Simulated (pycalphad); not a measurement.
## Phase fractions of Sn-28.8Al (at.%)

CALPHAD calculation (pycalphad, COST 507 light-alloy database (1999)), 1 atm. The database dates from 1999; later assessments differ in places, in temperatures and in the compounds included. Phase fractions are per mole of atoms.

| T (°C) | LIQUID | FCC_A1 | BCT_A5 |
|---|---|---|---|
| 377 | 0.787 | 0.213 | - |
| 357 | 0.773 | 0.227 | - |
| 337 | 0.762 | 0.238 | - |
| 317 | 0.752 | 0.248 | - |
| 297 | 0.744 | 0.256 | - |
| 277 | 0.738 | 0.262 | - |
| 257 | 0.732 | 0.268 | - |
| 237 | 0.728 | 0.272 | - |
| 217 | - | 0.282 | 0.718 |
| 197 | - | 0.283 | 0.717 |
| 177 | - | 0.284 | 0.716 |
| 157 | - | 0.285 | 0.715 |
| 137 | - | 0.286 | 0.714 |
| 117 | - | 0.287 | 0.713 |
| 97 | - | 0.287 | 0.713 |
| 77 | - | 0.287 | 0.713 |
| 57 | - | 0.288 | 0.712 |
| 37 | - | 0.288 | 0.712 |

FCC_A1 is fcc; BCT_A5 is bct (Sn).
